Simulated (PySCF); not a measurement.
Gas-phase reaction: 2 CF + C3H8 → CH2CF2 + 3 CH2

Energies from PySCF, thermal terms from the rigid-rotor harmonic-oscillator model, ideal gas at 1 bar. † marks an energy on the PBE0/def2-TZVP geometry and frequencies; other levels use their own. MP2 freezes the core. 6-31G* has spherical d functions here. Open shells (unrestricted): CF (multiplicity 2), CH2 (multiplicity 3); the rest are closed-shell singlets. Spin-orbit splitting is ignored; it lowers the true energy and changes the entropy of CF. B3LYP is the form with VWN-RPA correlation. MP2 isn't extrapolated to the basis-set limit.

MP2/def2-SVP† gives ΔH°(298 K) = 388 kJ.

Question: What do PBE0/def2-QZVP†, PBE/def2-SVP, B3LYP/6-31G* give?

Answer: PBE0/def2-QZVP†: 400 kJ; PBE/def2-SVP: 421 kJ; B3LYP/6-31G*: 449 kJ. For scale, ΔH°(298 K) is 388 kJ at this level, 450 kJ at ωB97M-V/def2-TZVP†, and runs from 205 to 633 kJ over the 20 levels computed.
